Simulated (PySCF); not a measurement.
In(F)(Br)(Et), SMILES C[CH2][In]([F])[Br] (C2H5BrFIn) at its PBE0/def2-SVP optimised geometry (Å):

```
10

In    -1.1462     0.0451     0.0000
F     -2.1305    -1.6539     0.0038
Br    -2.7349     1.9515     0.0000
C      1.0107     0.0451     0.0000
C      1.6344    -1.3410    -0.0295
H      1.2997     0.6166     0.8962
H      1.3014     0.6557    -0.8693
H      1.3576    -1.9029    -0.9341
H      1.3357    -1.9515     0.8357
H      2.7349    -1.2684    -0.0139
```

Method: PBE0/def2-TZVP, def2 effective core potentials past Kr in PySCF. The core electrons that the potentials of In replace are not part of the density. Cells within 0.4 Å of a nucleus heavier than hydrogen are left out (blank, or x).

Map of the Laplacian of the electron density (e/bohr⁵), clipped to [-1.50, 1.50] on the plane z = 0.0 Å:

```
|5555555555555555555555555555555|
|5555555555555555555555555555555|
|5555555555555555555555555555555|
|5555555555555555555555555555555|
|5555555555555555555555555555555|
|5555555555555555555555555555555|
|5555555555555555555555555555555|
|5555555645555555555555555555555|
|5555579x94555555555555555555555|
|555559xx96555555555555555555555|
|555559xx95555555555555555555555|
|5555549964555555555555555555555|
|5555555555567555555555555555555|
|5555555556999965555555555555555|
|55555555589xx99545x555555555555|
|55555555599xx0954xxx55555555555|
|555555555790098544x255555555555|
|5555555556999955554345555555555|
|55555556776665555553x3435555555|
|55555558xx765555555xxx204555555|
|55555568xx6655555555x4445555555|
|555555581x865555555555555555555|
|5555555677655555555555555555555|
|5555555555555555555555555555555|
|5555555555555555555555555555555|
|5555555555555555555555555555555|
|5555555555555555555555555555555|
|5555555555555555555555555555555|
|5555555555555555555555555555555|
|5555555555555555555555555555555|
|5555555555555555555555555555555|
```
Scale: ten equal steps from -1.50 (start of '0') to 1.50 (end of '9'), in the order '0123456789'; x runs from -5.00 to 5.00, y from -5.00 (bottom) to 5.00 (top).
